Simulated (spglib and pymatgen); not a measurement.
# Ba(YTe2)2: one structure

The cell below is in an arbitrary setting: basis, origin, orientation and order of atoms are not standard.

```
CELL_PARAMETERS angstrom
     13.80365     0.00000     0.00000
      0.00000     4.49143     0.00000
    -13.80365    -4.49143    16.29629
ATOMIC_POSITIONS crystal
  Ba 0.18479 0.40531 0.36303
  Ba 0.36843 0.56607 0.02379
  Ba 0.84555 0.56607 0.52379
  Ba 0.70767 0.40531 0.86303
  Te 0.23287 0.89629 0.85401
  Te 0.32035 0.07509 0.53281
  Te 0.96483 0.45150 0.40922
  Te 0.67826 0.76411 0.72183
  Te 0.62142 0.20727 0.16499
  Te 0.87496 0.20727 0.66499
  Te 0.44267 0.81168 0.76940
  Te 0.26253 0.81168 0.26940
  Te 0.53321 0.51988 0.47760
  Te 0.93180 0.76411 0.22183
  Te 0.11055 0.15970 0.61742
  Te 0.64155 0.89629 0.35401
  Te 0.02001 0.45150 0.90922
  Te 0.91167 0.07509 0.03281
  Te 0.58839 0.51988 0.97760
  Te 0.29069 0.15970 0.11742
  Y  0.22599 0.62613 0.58385
  Y  0.76115 0.13916 0.09688
  Y  0.79207 0.83222 0.28994
  Y  0.10811 0.62613 0.08385
  Y  0.44511 0.34525 0.30297
  Y  0.95421 0.83222 0.78994
  Y  0.32723 0.34525 0.80297
  Y  0.59901 0.13916 0.59688
```

Problem. What is the symmetry of this crystal? Give space group, standard cell and sites.

Solution. Orthorhombic, point group mmm, Pearson symbol oP28; the primitive cell holds 28 atoms. Sites, in one of the equivalent choices of origin:

Space group Pnma (No. 62); a = 13.804 Å, b = 4.491 Å, c = 16.296 Å, α = β = γ = 90.00°

```tsv
atom	site	symmetry	x	y	z
Ba	4c	.m.	0.2386	0.2500	0.6696
Y	4c	.m.	0.0589	0.2500	0.8904
Y	4c	.m.	0.0811	0.2500	0.4035
Te	4c	.m.	0.0276	0.7500	0.2842
Te	4c	.m.	0.0901	0.2500	0.0760
Te	4c	.m.	0.2957	0.2500	0.3394
Te	4c	.m.	0.3732	0.2500	0.0284
```

The structure is the DFT-relaxed one (GGA, GGA+U or r2SCAN) of Materials Project entry mp-17872. (spglib and pymatgen; tolerance 0.01 Å.)
